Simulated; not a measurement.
Unnamed-code run on a (001) slab of NaBr (cut from a parent of space group no. 225; 8 atoms in the cell): self-consistent single point.

Computed with PBE (plane waves, PAW; the unnamed code).

```xyz
8
Lattice="4.2003 0.0000 0.0000 -4.2003 4.2003 0.0000 0.0000 0.0000 22.9102" Properties=species:S:1:pos:R:3 pbc="T T T"
Br    -2.1002     2.1002     9.9700
Br     0.0000     0.0000     7.0000
Br    -2.1002     2.1002    15.9102
Br     0.0000     0.0000    12.9401
Na     0.0000     0.0000     9.9700
Na    -2.1002     2.1002     7.0000
Na     0.0000     0.0000    15.9102
Na    -2.1002     2.1002    12.9401
```

Reference input (self-consistent single point, DFT, PBE, plane waves, default PAW files): basis.ecutwfc = 420 eV; kpoints.mp_grid.grid = 5 5 1; hamiltonian.xc = pbe; hamiltonian.pseudopotentials = {kind: paw} (the program's default PAW files); scf.occupations.method = fermi_dirac; scf.occupations.width = 0.02 eV. This run's input differs from it in these lines:

Input for the unnamed code:
```diff
@@ -15,3 +15,3 @@
 basis:
-  ecutwfc: 420.0 eV
+  ecutwfc: 355.0 eV
 kpoints:
```

The program printed (abridged):

```
SCF iter   1: F=—  HF=-17090.754686 eV  |F-HF|=—  |Δ(HF+E_count)|=         —  Δρ=3.18e-4  dr2=8.75e-4  ethr=1.77e-3  ⟨swp⟩=11.8  Hψ=1195  notcnv=0
all-band conjugate gradients solve this SCF's bands
preconditioner: auto → Resta (q_TF=auto, 2.007 Å⁻¹)
SCF iter   2: F=—  HF=-17090.754030 eV  |F-HF|=—  |Δ(HF+E_count)|=   6.57e-4  Δρ=2.46e-4  dr2=4.59e-4  ethr=1.37e-6  ⟨swp⟩=3.0  Hψ=595  notcnv=0  defer=15
   [... lines left out ...]
SCF iter   4: F=—  HF=-17090.754589 eV  |F-HF|=—  |Δ(HF+E_count)|=   3.20e-4  Δρ=2.83e-5  dr2=5.45e-6  ethr=5.40e-8  ⟨swp⟩=2.5  Hψ=435  notcnv=0  defer=15
SCF iter   5: F=—  HF=-17090.754590 eV  |F-HF|=—  |Δ(HF+E_count)|=   1.57e-6  Δρ=1.82e-5  dr2=1.77e-6  ethr=8.51e-9  ⟨swp⟩=2.3  Hψ=330  notcnv=0  defer=15
SCF iter   6: F=—  HF=-17090.754592 eV  |F-HF|=—  |Δ(HF+E_count)|=   1.38e-6  Δρ=4.27e-6  dr2=1.16e-7  ethr=2.77e-9  ⟨swp⟩=2.0  Hψ=418  notcnv=0  defer=15
SCF iter   7: F=-17090.754592 eV  HF=-17090.754592 eV  |F-HF|=7.68e-10  |Δ(HF+E_count)|=   1.11e-7  Δρ=8.56e-7  dr2=1.97e-9  ethr=1.56e-10  ⟨swp⟩=12.7  Hψ=1094  notcnv=0
SCF 1 converged in 7 iterations: F = -17090.754592 eV  dr2 = 1.97e-9
Free energy (F): -17090.754592 eV
Internal energy: -17090.754592 eV  (E = F + TS)
E sigma→0 (E₀):  -17090.754592 eV
Fermi energy:    0.018901 eV
--- Forces (eV/Å), atoms counted from 1 ---
  atom   1  Br     0.00000000     0.00000000    -0.00815549
  atom   2  Br     0.00000000     0.00000000    -0.21408443
  atom   3  Br     0.00000000     0.00000000     0.21408443
  atom   4  Br     0.00000000     0.00000000     0.00815549
  atom   5  Na     0.00000000     0.00000000    -0.01227842
  atom   6  Na     0.00000000    -0.00000000     0.11841702
  atom   7  Na     0.00000000    -0.00000000    -0.11841702
  atom   8  Na     0.00000000     0.00000000     0.01227842
--- Stress (GPa, compression-positive) ---
        0.158432       0.000000       0.000000
        0.000000       0.158432       0.000000
        0.000000       0.000000       0.361319
  P = ⅓ Tr σ = 0.2261 GPa (2.261 kbar)
  The stress holds the Pulay correction. Without it, at fixed plane waves, as pw.x and ABINIT print it: P = 0.1592 GPa
```

The run converged in 7 iterations. Against the reference run the free energy goes up by 1.2 meV/atom, the largest force stays at 0.214 eV/Å and the gap on the mesh moves little (4.176 to 4.177 eV).

The starting cell has typed, rounded lattice constants, without a prior relaxation at this level. The slab is cut from that crystal, and its faces are unrelaxed. Its lattice was rescaled by up to half a per cent. Spin polarisation is off, though cut faces can carry moments; a gap of a slab can lie between surface states. The cutoff lies below the one recommended for these files.
